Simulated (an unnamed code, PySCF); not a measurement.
Reaction (SMILES): CCC[C@H](C)O + 5 [H][H] (H2) → 5 C (CH4) + O (H2O)
Structures are relaxed separately at B3LYP-D3(BJ)/def2-TZVP in the unnamed code, one conformer each, not searched for the lowest. Frequencies are from the unnamed code or PySCF.

Wanted: energy of full hydrogenation (enthalpy at 298 K, with B3LYP-D3(BJ) rigid-rotor harmonic-oscillator terms), in eV. Valence correlation only, unless marked. No spin-orbit coupling. No relativistic terms. Basis-set limits of correlation are two-point, X^-3; Hartree-Fock from the larger set.

```
level                          program  energy of full hydrogenation (eV)
----------------------  --------------  ---------------------------------
HF/6-31G                       unnamed                              -4.16
HF/6-31G*                      unnamed                              -3.86
BLYP-D3(BJ)/def2-TZVPD  unnamed + dftd3                              -3.08
r2SCAN/def2-TZVPD              unnamed                              -3.12
```

Task: Estimate the value at CCSD(T)/CBS(cc-pVTZ,cc-pVQZ) as computed with the unnamed code.

Result: -3.09 eV
